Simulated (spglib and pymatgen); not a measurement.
Simulated powder pattern, Co Kα, λ = 1.79026 Å (kinematic, ideal powder, no thermal factors, no anomalous dispersion; the 14 strongest lines at most, above 1 %, up to 2θ = 90°):

| 2θ (°) | I/Imax (%) |
|---|---|
| 18.74 | 3.5 |
| 21.67 | 20 |
| 30.83 | 100 |
| 36.32 | 5.2 |
| 44.16 | 33 |
| 48.36 | 4.1 |
| 49.70 | 8.5 |
| 54.82 | 40 |
| 64.23 | 21 |
| 68.65 | 4.1 |
| 72.93 | 20 |
| 81.25 | 7.0 |
| 85.32 | 2.2 |
| 89.38 | 25 |

To which candidate does the pattern belong?
A. KRb2InF6, Fm-3m (No. 225), a = b = c = 9.2968 Å, α = β = γ = 90.00°
B. Rb2LiTlF6, Fm-3m (No. 225), a = b = c = 8.6913 Å, α = β = γ = 90.00°
C. KRb2TlF6, Fm-3m (No. 225), a = b = c = 9.2807 Å, α = β = γ = 90.00°
D. Rb2TlInF6, Fm-3m (No. 225), a = b = c = 9.5250 Å, α = β = γ = 90.00°

D, Rb2TlInF6, Fm-3m (No. 225), a = b = c = 9.5250 Å, α = β = γ = 90.00°

Other candidates: KRb2InF6, DFT-relaxed, Materials Project mp-1078205; KRb2TlF6, DFT-relaxed, Materials Project mp-1113872; Rb2LiTlF6, DFT-relaxed, Materials Project mp-1113693.

Coordinates from mp-989532 of the Materials Project (computed, not measured). Worked out with spglib and pymatgen to 0.01 Å.
